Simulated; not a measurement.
Troubleshooting the program: a failed run on Y₂O₃ (Ia-3, 40 atoms in the cell). The aim is a self-consistent single point with DFT, LDA (PW92), plane waves, PAW files made with PBE.

Cell that was meant: a = 9.2916 Å, b = 9.2916 Å, c = 9.2916 Å, α = 109.47°, β = 109.47°, γ = 109.47°.

Part of the input:

Input for the program:
```yaml
  pseudopotentials: { paw: { folder: ./paw }, kind: paw }
scf:
  occupations: { method: methfessel_paxton, width: 0.02 Ry }
  max_iter: 2
output:
  forces: true
  eigenvalues: true
```

Log, with long lists cut:

```
SCF iter   1: F=—  HF=-73346.172725 eV  |F-HF|=—  |Δ(HF+E_count)|=         —  Δρ=4.88e-2  dr2=1.60e1  ethr=3.10e-3  ⟨swp⟩=7.2  Hψ=7096  notcnv=0
all-band conjugate gradients solve this SCF's bands
preconditioner: auto → Resta (q_TF=auto, 2.445 Å⁻¹)
SCF iter   2: F=—  HF=-73342.810049 eV  |F-HF|=—  |Δ(HF+E_count)|=    3.36e0  S|Δr|=    0.00e0  Δρ=2.41e-2  dr2=5.72e0  ethr=3.10e-3  ⟨swp⟩=8.2  Hψ=5981  notcnv=0
Error: did not converge after 2 iterations: dr2 = 5.72e0 (threshold 1.00e-7), under the density mixer `msr1`, which `scf.mixing.algorithm: auto` chose by the deck's other keys (type `scf.mixing.algorithm: msr1` to keep it); raise `scf.max_iter`, which need not help a stalled SCF, or adjust the mixing (`scf.mixing`) or, under a smearing, its width (`scf.occupations.width`, in either direction: another width is another result); this SCF holds its density and magnetisation to the symmetry operations that it keeps, and cannot end on a state that breaks one of them: if the state sought breaks one, re-run with `crystal.symmetry.detect: false`, without `crystal.symmetry.time_reversal: [...]
```

Q: What is wrong, and how is it fixed?

A: The fault is an iteration limit that is too low. The loop is cut before its threshold is met, so whatever is printed at the end is not self-consistent. To fix it, raise the limit, or leave it to the default. The run ended unconverged after 2 iterations.

The sound input it was made from differs as follows (other fixes are possible):
```diff
-  max_iter: 2
```

With that input, the run converged in 9 iterations: free energy E − TS (on the zero of these files) -73341.2877 eV; top of the valence band (on the code's own zero) 7.20 eV; gap on the k-point mesh 3.87 eV; pressure -10.64 GPa; largest force (vector length) 0.428 eV/Å (DFT, LDA (PW92), plane waves, PAW files made with PBE).

On the sound input: the starting cell was generated: these elements placed on a structure prototype, without a prior relaxation; it need not be a known phase or ordering of this composition. Its lattice was rescaled by a random factor within 2.5 % of one. With a pressure of about -11 GPa the cell is away from its equilibrium volume at this level. The program's pressure includes its estimate of the finite-basis (Pulay) stress.
